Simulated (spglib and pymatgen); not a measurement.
LaTaTiO$_{6}$: a form to analyse

```cif
data_La4O24Ta4Ti4
_chemical_formula_sum 'La4 Ti4 Ta4 O24'
_space_group_name_H-M_alt 'Pna21'
_space_group_IT_number 33
_space_group_name_Hall 'P 2c -2n'
_cell_length_a 10.97911
_cell_length_b 5.45808
_cell_length_c 7.55952
_cell_angle_alpha 90.000
_cell_angle_beta 90.000
_cell_angle_gamma 90.000
loop_
_space_group_symop_operation_xyz
  'x, y, z'
  '-x, -y, z+1/2'
  '-x+1/2, y+1/2, z+1/2'
  'x+1/2, -y+1/2, z'
loop_
_atom_site_label
_atom_site_type_symbol
_atom_site_symmetry_multiplicity
_atom_site_Wyckoff_symbol
_atom_site_fract_x
_atom_site_fract_y
_atom_site_fract_z
_atom_site_occupancy
La1 La 4 a 0.04160 0.54250 0.24920 1
Ti1 Ti 4 a 0.14220 0.03690 0.99390 1
Ta1 Ta 4 a 0.14500 0.03910 0.50450 1
O1 O 4 a 0.14410 0.95900 0.24900 1
O2 O 4 a 0.20910 0.36670 0.05470 1
O3 O 4 a 0.21280 0.37050 0.44620 1
O4 O 4 a 0.12440 0.14950 0.75200 1
O5 O 4 a 0.47290 0.27040 0.03610 1
O6 O 4 a 0.47500 0.27420 0.46450 1
```

Which lines does a powder of this crystal give with Cu Kα radiation (λ = 1.54184 Å)?

Simulated powder pattern, Cu Kα, λ = 1.54184 Å (kinematic, ideal powder, no thermal factors, no anomalous dispersion; the 30 strongest lines at most, above 1 %, up to 2θ = 90°):

| 2θ (°) | d (Å) | I/Imax (%) | hkl |
|---|---|---|---|
| 16.15 | 5.490 | 6.6 | (200) |
| 19.99 | 4.442 | 43 | (201) |
| 21.65 | 4.104 | 43 | (111) |
| 23.54 | 3.780 | 11 | (002) |
| 28.67 | 3.113 | 24 | (202) |
| 29.38 | 3.040 | 78 | (310) |
| 29.88 | 2.990 | 100 | (112) |
| 31.73 | 2.820 | 15 | (311) |
| 32.82 | 2.729 | 28 | (020) |
| 34.77 | 2.580 | 7.8 | (401) |
| 38.72 | 2.325 | 15 | (221) |
| 39.34 | 2.290 | 9.7 | (203) |
| 40.27 | 2.240 | 8.2 | (113) |
| 40.62 | 2.221 | 15 | (402) |
| 44.13 | 2.052 | 17 | (222) |
| 46.15 | 1.967 | 18 | (511) |
| 48.15 | 1.890 | 20 | (004) |
| 52.14 | 1.754 | 7.8 | (223) |
| 53.17 | 1.723 | 21 | (422) |
| 56.48 | 1.629 | 8.5 | (330) |
| 56.78 | 1.621 | 10 | (132) |
| 57.41 | 1.605 | 25 | (314) |
| 58.24 | 1.584 | 10 | (513) |
| 58.78 | 1.571 | 11 | (232) |
| 59.29 | 1.559 | 7.9 | (522) |
| 59.50 | 1.554 | 11 | (024) |
| 61.52 | 1.507 | 9.2 | (710) |
| 78.38 | 1.220 | 6.7 | (116) |
| 81.71 | 1.178 | 7.3 | (714) |
| 88.17 | 1.108 | 7.7 | (542) |

The structure is the DFT-relaxed one (GGA, GGA+U or r2SCAN) of Materials Project entry mp-1222878. (spglib and pymatgen; tolerance 0.01 Å.)
